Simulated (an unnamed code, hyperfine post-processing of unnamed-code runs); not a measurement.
# A contact shift by hand: 1H in Na2Ni3P2H2O10

A spin-polarised calculation (DFT, PBEsol+U, plane-wave PAW, default files (PAW set soft_2), collinear spin, scalar-relativistic; the unnamed code) with all Ni moments parallel (S = 1 each) puts a spin density ρ↑ − ρ↓ of 0.003677 e/Å³, counted along the moments, at one H nucleus (3 Ni through links of 119 to 123° (3)). Take g = 2, spin-only moments and Θ = 0 K (a pure Curie law); γ/2π of 1H is 42.5775 MHz/T.

**Task.** Find the contact field, the hyperfine constant and the contact shift at 298 K and 250 K, supposing that the crystal is a paramagnet with these local moments at both.

1. A spin density ρ_s carries a moment density μB ρ_s, and the contact field is B_c = (2μ₀/3) μB ρ_s. For 1 e/Å³ that is 7.769 T, so B_c = 0.02857 T.

2. With H = A S·I summed over the ions, A = γB_c/(2πS) = 42.5775 × 0.02857 / 1 = 1.22 MHz.

3. In a field B0 the paramagnet reaches only a fraction of saturation, M/M_sat = g μB (S + 1) B0 / [3 k_B (T − Θ)]. At 298 K this is 3.0054e-03 per tesla, or 2.83 % at 9.4 T.

4. The shift is that fraction of B_c over B0, so B0 drops out: δ = 0.02857 × 3.0054e-03 × 10⁶ = 86 ppm at 298 K.

5. At 250 K it scales by (298 − Θ)/(250 − Θ) = 1.192, to 102 ppm.

6. The sign says that the spin at the nucleus is parallel to the Ni moments, as where half-filled orbitals delocalise onto the site. Over this level and the 2 others of the session's ladder with the same moment and an open gap (any hybrids aside), the field runs from 0.00117 to 0.0286 T. Spin flips in this cell gave a rough Θ of 30 K, not relied on, which would scale the first shift by 1.11. Orbital and pseudocontact parts are not included.

Wall times in the study that this comes from, which may hold more runs than are used here (unnamed code, Na2Ni3P2H2O10, 19 atoms, k-mesh 4×4×4), all on 4 threads of Arm Neoverse V1, shared host:

| run | level | cutoff | runs | wall time |
| --- | --- | --- | --- | --- |
| relaxation of atoms and fields at the nuclei | PBEsol+U, spin-polarised | 420 eV | 1 | 70 s |
| SCF and fields at the nuclei | PBEsol+U, spin-polarised | 420 eV | 4 | 35 to 54 s each |
| SCF and fields at the nuclei | r2SCAN+U, spin-polarised | 500 eV | 1 | 79 s |
| SCF and fields at the nuclei (altered settings) | PBEsol+U+D4, spin-polarised | 420 eV | 1 | 39 s |

[Hosts, paths, dates, database ids (printed as entryN), source tags and the programs' standing remarks are cut or masked in the printed files.]
